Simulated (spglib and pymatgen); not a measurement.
**Sm$_{2}$Ge$_{5}$Pt$_{3}$: a form to analyse**

Data:

```yaml
crystal:
  lattice:
    - [-5.13577, 5.94259, 3.16093]
    - [5.13577, -5.94259, 3.16093]
    - [5.13577, 5.94259, -3.16093]
  atoms:
    - { symbol: Sm, position: [0.36918, 0.22950, 0.59868] }
    - { symbol: Sm, position: [0.63082, 0.77050, 0.40132] }
    - { symbol: Sm, position: [0.13082, 0.72950, 0.86032] }
    - { symbol: Sm, position: [0.86918, 0.27050, 0.13968] }
    - { symbol: Ge, position: [0.25000, 0.75000, 0.50000] }
    - { symbol: Ge, position: [0.75000, 0.25000, 0.50000] }
    - { symbol: Ge, position: [0.47794, 0.25000, 0.22794] }
    - { symbol: Ge, position: [0.52206, 0.75000, 0.77206] }
    - { symbol: Ge, position: [0.02206, 0.25000, 0.77206] }
    - { symbol: Ge, position: [0.97794, 0.75000, 0.22794] }
    - { symbol: Ge, position: [0.60489, 0.34511, 0.95000] }
    - { symbol: Ge, position: [0.39511, 0.65489, 0.05000] }
    - { symbol: Ge, position: [0.89511, 0.84511, 0.74022] }
    - { symbol: Ge, position: [0.10489, 0.15489, 0.25978] }
    - { symbol: Pt, position: [0.75000, 0.75000, 0.00000] }
    - { symbol: Pt, position: [0.25000, 0.25000, 0.00000] }
    - { symbol: Pt, position: [0.13869, 0.38879, 0.52748] }
    - { symbol: Pt, position: [0.86131, 0.61121, 0.47252] }
    - { symbol: Pt, position: [0.36131, 0.88879, 0.25010] }
    - { symbol: Pt, position: [0.63869, 0.11121, 0.74990] }
```

Task: What is the symmetry of this crystal? Give space group, standard cell and sites.

Result: Orthorhombic, point group mmm, Pearson symbol oI40; the primitive cell holds 20 atoms. Sites, in one of the equivalent choices of origin:

Space group Ibam (No. 72); a = 10.272 Å, b = 11.885 Å, c = 6.322 Å, α = 90.00°, β = 90.00°, γ = 90.00°

```json
[
 {"atom": "Sm", "site": "8j", "symmetry": "..m", "x": "0.2295", "y": "0.3692", "z": "0.0000"},
 {"atom": "Ge", "site": "4b", "symmetry": "222", "x": "0.0000", "y": "0.5000", "z": "0.2500"},
 {"atom": "Ge", "site": "8g", "symmetry": ".2.", "x": "0.0000", "y": "0.2279", "z": "0.2500"},
 {"atom": "Ge", "site": "8j", "symmetry": "..m", "x": "0.1549", "y": "0.1049", "z": "0.0000"},
 {"atom": "Pt", "site": "4a", "symmetry": "222", "x": "0.0000", "y": "0.0000", "z": "0.2500"},
 {"atom": "Pt", "site": "8j", "symmetry": "..m", "x": "0.3888", "y": "0.1387", "z": "0.0000"}
]
```

The structure is the DFT-relaxed one (GGA, GGA+U or r2SCAN) of Materials Project entry mp-1188952. Analysis: spglib and pymatgen, 0.01 Å.
